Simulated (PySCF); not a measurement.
Bonds broken one at a time in the series Al SiH3-H. Isolated molecules, 0 K electronic values unless said otherwise. Strings in code marks are SMILES.

B3LYP has the VWN-RPA correlation part, as in Gaussian. 

A: radical fragment (`[AlH][SiH3]`)
B: whole molecule (`[SiH3][Al]([SiH3])[SiH3]`)
C: radical fragment (`[AlH2]`)
D: radical fragment (`[SiH3][Al][SiH3]`)

Task: Order them by dipole moment (lowest first) at the level B3LYP-D3(BJ)/def2-TZVP // PBE0-D4/def2-TZVP run with PySCF 2.14.0.

Result: B (0.13 D), C (0.50 D), A (0.58 D), D (0.81 D)
